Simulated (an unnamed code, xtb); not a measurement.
Gas-phase reaction in SMILES: CO[Si](O)(O)O [trihydroxy(methoxy)silane] + O (H2O) + 3 [SiH4] (SiH4) -> CO (CH4O) [methanol] + 4 O[SiH3]
Geometries: B3LYP-D3(BJ)/def2-TZVP minima from the unnamed code, one conformer each, not searched for the lowest.

Quantity: bond separation energy (electronic energy difference), in kcal/mol. Valence correlation only, unless marked. Spin-orbit coupling is left out. Non-relativistic. Basis-set limits of correlation are two-point, X^-3; Hartree-Fock from the larger set.

```json
[
 {"level": "GFN2-xTB", "program": "xtb", "bond separation energy (kcal/mol)": "[?]"},
 {"level": "revPBE-D4/def2-TZVPD", "program": "unnamed code + dftd4", "bond separation energy (kcal/mol)": "27.3"},
 {"level": "r2SCAN-D3(BJ)/def2-TZVPD", "program": "unnamed code + dftd3", "bond separation energy (kcal/mol)": "[?]"},
 {"level": "PBE0/def2-SVP", "program": "unnamed code", "bond separation energy (kcal/mol)": "27.8"},
 {"level": "PBE0/def2-TZVP", "program": "unnamed code", "bond separation energy (kcal/mol)": "25.5"},
 {"level": "LC-wPBE-D3(BJ)/def2-TZVPD", "program": "unnamed code + dftd3", "bond separation energy (kcal/mol)": "26.6"},
 {"level": "wB97M-V/def2-TZVPD", "program": "unnamed code", "bond separation energy (kcal/mol)": "26.6"},
 {"level": "SCS-MP2/cc-pV(D+d)Z", "program": "unnamed code", "bond separation energy (kcal/mol)": "26.3"},
 {"level": "CCSD/6-31G", "program": "unnamed code", "bond separation energy (kcal/mol)": "[?]"},
 {"level": "CCSD(T)/CBS(cc-pV(T+d)Z,cc-pV(Q+d)Z)", "program": "unnamed code", "bond separation energy (kcal/mol)": "[?]"}
]
```

### Question
What belongs in the gaps?

### Answer

- GFN2-xTB, bond separation energy (kcal/mol): -8.9
- r2SCAN-D3(BJ)/def2-TZVPD, bond separation energy (kcal/mol): 27.4
- CCSD/6-31G, bond separation energy (kcal/mol): 38.3
- CCSD(T)/CBS(cc-pV(T+d)Z,cc-pV(Q+d)Z), bond separation energy (kcal/mol): 26.2
